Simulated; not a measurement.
Species: sum formula H₄SiO₃Br, net charge 1, singlet state. It need not be the lowest isomer of its formula. 
Coordinates optimised at B3LYP-D3(BJ)/def2-TZVP:
SMILES: O[Si](O)([OH2+])Br
```xyz
9

Si     0.0967    -0.3218    -0.6680
Br    -0.2801     0.2868     1.3665
O      0.6532     1.1187    -1.6119
O     -1.1890    -0.6128    -1.5712
O      1.4152    -1.1898    -0.9164
H      0.0557     1.5245    -2.2643
H     -2.0264    -0.9628    -1.2490
H      1.7983    -1.8101    -0.2873
H      1.5866     1.1853    -1.8794
```
Charge +1, spin multiplicity 1.

Parts of the frozen-core correlation energy in 6-31G* (hartree). Frozen orbitals: 22; correlated occupied orbitals by spin: 16 and 16; virtual: 69 and 69. Spin-orbit coupling is left out. Non-relativistic.

```
term                             value
-------------------------  -----------
reference (HF)             -3087.84742
MP2 opposite-spin                  [?]
MP2 same-spin                      [?]
CCSD correlation              -0.75994
(T)                                [?]
T1 diagnostic                    0.011
largest doubles amplitude        0.034
```

**Question.** What belongs in the gaps?

**Answer.** 
- MP2 opposite-spin, value: -0.53430
- MP2 same-spin, value: -0.19802
- (T), value: -0.01483
